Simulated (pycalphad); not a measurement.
## Phase fractions of Cu-58.1Zn (at.%)

Computed with pycalphad from the COST 507 light-alloy database (1999), at 1 atm. The database dates from 1999; later assessments differ in places, in temperatures and in the compounds included. Amounts are mole fractions of atoms. Diffusion is slow at the low end, where real alloys seldom reach equilibrium.

```json
[
 {"T (K)": "1150", "liquid": "1.000", "CUZN_GAMMA": "-", "bcc": "-", "ordered bcc (B2)": "-"},
 {"T (K)": "1100", "liquid": "-", "CUZN_GAMMA": "0.864", "bcc": "0.136", "ordered bcc (B2)": "-"},
 {"T (K)": "1050", "liquid": "-", "CUZN_GAMMA": "1.000", "bcc": "-", "ordered bcc (B2)": "-"},
 {"T (K)": "600", "liquid": "-", "CUZN_GAMMA": "1.000", "bcc": "-", "ordered bcc (B2)": "-"},
 {"T (K)": "550", "liquid": "-", "CUZN_GAMMA": "0.998", "bcc": "-", "ordered bcc (B2)": "0.002"},
 {"T (K)": "500", "liquid": "-", "CUZN_GAMMA": "0.881", "bcc": "-", "ordered bcc (B2)": "0.119"},
 {"T (K)": "450", "liquid": "-", "CUZN_GAMMA": "0.784", "bcc": "-", "ordered bcc (B2)": "0.216"},
 {"T (K)": "400", "liquid": "-", "CUZN_GAMMA": "0.717", "bcc": "-", "ordered bcc (B2)": "0.283"},
 {"T (K)": "350", "liquid": "-", "CUZN_GAMMA": "0.680", "bcc": "-", "ordered bcc (B2)": "0.320"}
]
```

Database names, with the compositions (at.%) that they take in these runs: CUZN_GAMMA: Zn 58-61 Cu 39-42.
